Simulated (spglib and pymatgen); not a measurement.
## Na₆MgCl₈: one structure

An unreduced description of a crystal follows.

```yaml
crystal:
  lattice:
    - [5.56653, -5.56653, 0.00000]
    - [11.13306, 11.13306, 11.13306]
    - [0.00000, 5.56653, 5.56653]
  atoms:
    - { symbol: Cl, position: [0.67546, 0.77000, 0.06274] }
    - { symbol: Cl, position: [0.22082, 0.77000, 0.06274] }
    - { symbol: Cl, position: [0.13010, 0.31536, 0.97202] }
    - { symbol: Cl, position: [0.67546, 0.31536, 0.97202] }
    - { symbol: Cl, position: [0.22082, 0.77000, 0.60810] }
    - { symbol: Cl, position: [0.67546, 0.29268, 0.51738] }
    - { symbol: Cl, position: [0.67546, 0.79268, 0.51738] }
    - { symbol: Cl, position: [0.13010, 0.31536, 0.42666] }
    - { symbol: Mg, position: [0.67546, 0.54268, 0.51738] }
    - { symbol: Na, position: [0.17546, 0.54268, 0.51738] }
    - { symbol: Na, position: [0.67546, 0.04268, 0.01738] }
    - { symbol: Na, position: [0.17546, 0.04268, 0.01738] }
    - { symbol: Na, position: [0.17546, 0.54268, 0.01738] }
    - { symbol: Na, position: [0.67546, 0.54268, 0.01738] }
    - { symbol: Na, position: [0.17546, 0.04268, 0.51738] }
```

**Question.** Determine the space group and list the independent atoms.

**Answer.** Cubic, point group m-3m, Pearson symbol cF60; the primitive cell holds 15 atoms. Sites, in one of the equivalent choices of origin:

Space group Fm-3m (No. 225); a = b = c = 11.1331 Å, α = β = γ = 90.00°

| atom | site | symmetry | x | y | z |
|---|---|---|---|---|---|
| Na | 24d | m.mm | 0.0000 | 0.2500 | 0.2500 |
| Mg | 4a | m-3m | 0.0000 | 0.0000 | 0.0000 |
| Cl | 8c | -43m | 0.2500 | 0.2500 | 0.2500 |
| Cl | 24e | 4m.m | 0.0000 | 0.0000 | 0.2273 |

Structure: Materials Project mp-1210184, relaxed with DFT. Analysis: spglib and pymatgen, 0.01 Å.
